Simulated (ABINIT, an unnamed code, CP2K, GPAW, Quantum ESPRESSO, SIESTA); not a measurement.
**One structure in several programs: AgPt (P-6m2, 2 atoms in the cell)**

Self-consistent single point.

```xyz
2
Lattice="2.7830 0.0000 0.0000 -1.3915 2.4102 0.0000 0.0000 0.0000 4.7951" Properties=species:S:1:pos:R:3 pbc="T T T"
Ag     0.0000     0.0000     2.3976
Pt     1.3915     0.8034     0.0000
```

All programs got the same cell, k-point mesh and kind of occupations (in the unnamed code's words: kpoints.mp_grid.grid = 11 11 6; scf.occupations.method = gaussian; scf.occupations.width = 0.1 eV); potentials, basis and cutoffs are each program's usual ones.

```
code                                                                                                                                      model  pressure (GPa)  k-points       cutoff
----------------  -----------------------------------------------------------------------------------------------------------------------------  --------------  --------  -----------
GPAW                                                                                      PBEsol, GPAW PAW datasets PBEsol (made by gpaw-setup)           -4.47        64       600 eV
unnamed                                                                                                 PBEsol, default PAW files made with PBE           -4.56        64      default
Quantum ESPRESSO                                                                             PBEsol, PSlibrary ultrasoft (PBE) pseudopotentials           -4.38        64        50 Ry
CP2K                                                                 PBEsol, GPW, DZVP-MOLOPT-SR-GTH basis, GTH-PBE potentials (GTH_POTENTIALS)           -3.07       364  grid 500 Ry
SIESTA            GGA PBEsol, numerical atomic orbitals DZP, PseudoDojo PBEsol standard norm-conserving potentials (rewritten from UPF to PSML)           -6.96       369  grid 300 Ry
ABINIT                                                                                       PBEsol, PAW (JTH v2.0 PBE PAW, files made for PBE)           -4.08        64       571 eV
```

The spread over the programs that give each value: pressure within 3.89 GPa.

The starting cell comes from a database of computed structures (which also holds hypothetical and non-ambient phases and stackings), without a prior relaxation at this level. On the unnamed code's run: Spin-orbit coupling is off. Spin polarisation is off. In the base run, with a pressure of about -5 GPa the cell is away from its equilibrium volume at this level.

Q: Why do the programs differ, and what cannot be compared?

A: Differences of this kind can come from the potentials, where these differ, and from what each basis and cutoff leave unconverged. The valence holds different numbers of electrons (GPAW 33, the unnamed code 37, Quantum ESPRESSO 21, CP2K 29, SIESTA 37, ABINIT 21). The zero of total energies and Fermi levels follows the potentials and each program's conventions, so they are not compared here. CP2K and SIESTA use small atom-centred bases, whose incompleteness enters pressures, forces and empty levels differently from a plane-wave cutoff. The unnamed code's pressure is given at a fixed set of plane waves, as the other plane-wave codes print theirs; with its correction for the finite basis it is -4.51 GPa. The programs reduce the same mesh by symmetry to different extents, which changes the work and not the result. In the pressure, CP2K (by 1.35) and SIESTA (by 2.54) lie more than 1 GPa from the median of the plane-wave programs.

Left out of this page: Elk and FLEUR (not drawn, or without a comparable value).

Keys are those of the unnamed code.
